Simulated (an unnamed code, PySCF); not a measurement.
Complex: CHN (SMILES C#N) (first 3 atoms) with AsH3 (SMILES [AsH3]); geometry from B3LYP-D3(BJ)/def2-TZVP, rigid monomers moved along the line of their centres of mass till N2···As4 is 3.06 Å.
(charge 0, multiplicity 1):
```xyz
7

C      0.680     0.214    -0.396
N      1.235     0.015     0.586
H      0.160     0.400    -1.309
As    -0.014    -0.062     3.383
H      1.209     0.840     3.471
H      0.841    -1.314     3.248
H     -0.094    -0.206     4.902
```

Counterpoise-corrected where a basis set is named; no monomer relaxation.

Cores are frozen in the correlated methods. Filled d and f shells under p-block atoms count as core. CBS(a, b) extrapolates the correlation energy as X⁻³ and adds the Hartree–Fock energy of set b. Rows in 6-31G* carry no dispersion term and start afresh at each structure (6-31G* with six Cartesian d functions); the Pople sets are all-electron and without relativity.

Codes used: the unnamed code with Gaussian orbitals; PySCF for 6-31G* rows, the dispersion terms. Each number belongs to the level named beside it.

```csv
level,interaction energy (kcal/mol)
PBE-D3(BJ)/def2-TZVPPD,-0.84
PBE-D4/def2-TZVPPD,-0.88
r2SCAN-D4/def2-TZVPPD,-0.53
B3LYP/6-31G*,1.00
B3LYP-D3(BJ)/def2-TZVPPD,-0.79
wB97M-V/def2-TZVPPD,-0.71
"MP2/CBS(aug-cc-pVDZ, aug-cc-pVTZ)",-1.15
SCS-MP2/aug-cc-pVTZ,-0.38
CCSD(T)/aug-cc-pVDZ,[?]
```

Problem. Fill in the missing entries.

Solution. 
- CCSD(T)/aug-cc-pVDZ, interaction energy (kcal/mol): -0.13
